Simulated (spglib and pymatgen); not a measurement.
## HoSbO$_{4}$ in P-1

Space group P-1 (No. 2); a = 5.321 Å, b = 7.454 Å, c = 7.567 Å, α = 81.16°, β = 88.07°, γ = 89.66°

| atom | site | symmetry | x | y | z |
|---|---|---|---|---|---|
| Ho | 2i | 1 | 0.7355 | 0.6130 | 0.1330 |
| Ho | 2i | 1 | 0.7860 | 0.1086 | 0.1564 |
| Sb | 2i | 1 | 0.2386 | 0.8052 | 0.3360 |
| Sb | 2i | 1 | 0.2756 | 0.3080 | 0.3361 |
| O | 2i | 1 | 0.0879 | 0.3095 | 0.5651 |
| O | 2i | 1 | 0.3907 | 0.5604 | 0.3275 |
| O | 2i | 1 | 0.1281 | 0.0614 | 0.3310 |
| O | 2i | 1 | 0.5985 | 0.1948 | 0.4321 |
| O | 2i | 1 | 0.0394 | 0.8259 | 0.1139 |
| O | 2i | 1 | 0.4912 | 0.3235 | 0.1115 |
| O | 2i | 1 | 0.4687 | 0.1210 | 0.8150 |
| O | 2i | 1 | 0.0078 | 0.3827 | 0.1696 |

Problem. Do the factor-group analysis of the Γ-point phonons.

Solution. Point group -1, 24 atoms in the primitive cell, 72 modes. Γ = 36Ag + 36Au. Acoustic: 3Au. IR active: 33Au. Raman active: 36Ag. Silent: none. (Labels as in phonopy's character tables, standard setting.)

Coordinates from mp-1212288 of the Materials Project (computed, not measured). (spglib and pymatgen; tolerance 0.01 Å.)
